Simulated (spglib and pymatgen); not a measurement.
Space group Fddd, origin choice 1 (No. 70); a = 5.982 Å, b = 13.962 Å, c = 24.100 Å, α = 90.00°, β = 90.00°, γ = 90.00°

```json
[
 {"atom": "Rb", "site": "16g", "symmetry": "..2", "x": "0.0000", "y": "0.0000", "z": "0.1790"},
 {"atom": "Nb", "site": "8a", "symmetry": "222", "x": "0.0000", "y": "0.0000", "z": "0.0000"},
 {"atom": "Ag", "site": "8b", "symmetry": "222", "x": "0.5000", "y": "0.5000", "z": "0.5000"},
 {"atom": "S", "site": "32h", "symmetry": "1", "x": "0.0349", "y": "0.1515", "z": "0.3056"}
]
```

Q: What layers does a cut along (011) meet, and what is the surface unit cell?

A: Surface mesh 5.982 Å × 13.926 Å, angle 90.0°, area 83.30 Å². The stacking repeats (up to a lateral shift) every 6.041 Å. Layers (atoms within 0.1 Å grouped), per mesh:

```json
[
 {"layer": "1", "height (Å)": "0.00", "atoms": "Rb2", "gap to next (Å)": "0.30"},
 {"layer": "2", "height (Å)": "0.30", "atoms": "S2", "gap to next (Å)": "1.34"},
 {"layer": "3", "height (Å)": "1.65", "atoms": "S2", "gap to next (Å)": "0.52"},
 {"layer": "4", "height (Å)": "2.16", "atoms": "Ag2 Nb2", "gap to next (Å)": "0.52"},
 {"layer": "5", "height (Å)": "2.68", "atoms": "S2", "gap to next (Å)": "1.34"},
 {"layer": "6", "height (Å)": "4.02", "atoms": "S2", "gap to next (Å)": "0.30"},
 {"layer": "7", "height (Å)": "4.33", "atoms": "Rb2", "gap to next (Å)": "1.72"}
]
```

The structure is the DFT-relaxed one (GGA, GGA+U or r2SCAN) of Materials Project entry mp-14636. Worked out with spglib and pymatgen to 0.01 Å.
